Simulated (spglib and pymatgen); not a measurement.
Space group P4/mbm (No. 127); a = b = 6.2328 Å, c = 3.3115 Å, α = β = γ = 90.00°

```
atom  site  symmetry       x       y       z
----  ----  --------  ------  ------  ------
Nb      2a     4/m..  0.0000  0.0000  0.0000
Nb      4h      m.2m  0.3217  0.1783  0.5000
B       4g      m.2m  0.1051  0.3949  0.0000
```

Problem. Describe the stacking of atomic layers parallel to (001) and the surface mesh of an ideal cut.

Solution. Surface mesh 6.233 Å × 6.233 Å, angle 90.0°, area 38.85 Å². The stacking repeats (up to a lateral shift) every 3.311 Å. Layers (atoms within 0.1 Å grouped), per mesh:

```csv
layer,height (Å),atoms,gap to next (Å)
1,0.00,Nb4,1.66
2,1.66,B4 Nb2,1.66
```

The structure is the DFT-relaxed one (GGA, GGA+U or r2SCAN) of Materials Project entry mp-20689. By spglib and pymatgen, symprec 0.01 Å.
